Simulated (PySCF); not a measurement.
Gas-phase reaction: 6 GaH + 2 F2 ⇌ 4 GaF + Ga2H6

Computed with PySCF and rigid-rotor harmonic-oscillator thermochemistry at 1 bar. † marks an energy on the PBE0/def2-TZVP geometry and frequencies; other levels use their own. MP2 and CCSD(T) freeze the core. 6-31G* has spherical d functions here. All species are closed-shell singlets. B3LYP is the form with VWN-RPA correlation. Ga: all electrons, no relativistic terms. GaH, Ga2H6: computed as isolated molecules; such fragments, hydroxides, amides, oligomers or adducts are transient or little studied in the gas. MP2 isn't extrapolated to the basis-set limit; its ΔH°(298 K) is -2115.5 kJ in def2-SVP and -2167.8 kJ in def2-TZVPP. CCSD(T) isn't extrapolated to the basis-set limit; its ΔH°(298 K) is -1988.6 kJ in def2-SVP and -2042.0 kJ in def2-TZVPP. The harmonic model lacks anharmonicity and excited electronic states, which grow with temperature; levels with a mode under 35 cm⁻¹ are left out.

```
level                ΔE electronic, kJ  ΔH°(298 K), kJ  ΔS°(298 K), J/K  ΔG°(1000 K), kJ
-------------------  -----------------  --------------  ---------------  ---------------
B3LYP/6-31G*                     -1953           -1913             -395            -1519
CCSD(T)/def2-TZVPP†              -2082           -2042             -394            -1648
HF/6-31G*                        -2006           -1967             -396            -1571
M06-2X/def2-TZVP†                -2119           -2079             -394            -1685
MP2/def2-TZVPP†                  -2208           -2168             -394            -1774
PBE/def2-SVP                     -2014           -1973             -395            -1578
PBE0/def2-QZVP†                  -2086           -2046             -394            -1652
r2SCAN/def2-TZVP†                -2135           -2095             -394            -1701
LDA/def2-TZVP†                   -2190           -2150             -394            -1756
```
ΔH° is lowest at MP2/def2-TZVPP† and highest at B3LYP/6-31G*. No reference value is set beside these.
